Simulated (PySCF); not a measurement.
Gas-phase reaction: 2 SbCl3 + 2 NH3 → 2 SbH3 + 3 Cl2 + N2

Computed with PySCF (xtb for GFN2) and rigid-rotor harmonic-oscillator thermochemistry at 1 bar. † marks an energy on the PBE0/def2-TZVP geometry and frequencies; other levels use their own. All species are closed-shell singlets. B3LYP is the form with VWN-RPA correlation. Sb: scalar-relativistic def2 core potential, no spin-orbit coupling. The harmonic model lacks anharmonicity and excited electronic states, which grow with temperature; levels with a mode under 35 cm⁻¹ are left out. Soft modes under 120 cm⁻¹ make the harmonic entropy rough for SbCl3.

ΔH° and ΔS° at 298 K: B3LYP/def2-TZVP† 962 kJ, 262 J/K; GFN2-xTB 1168 kJ, 248 J/K; HF/def2-TZVP† 939 kJ, 262 J/K.

With the heat capacities included, give log10 K (1 bar) at 800, 1000, 1400, 1600, 1800 K from B3LYP/def2-TZVP†, GFN2-xTB, HF/def2-TZVP†.


```
T (K)  B3LYP/def2-TZVP†  GFN2-xTB  HF/def2-TZVP†
-----  ----------------  --------  -------------
800               -49.3     -63.4          -47.8
1000              -36.7     -48.1          -35.5
1400              -22.3     -30.6          -21.5
1600              -17.8     -25.1          -17.1
1800              -14.3     -20.8          -13.6
```
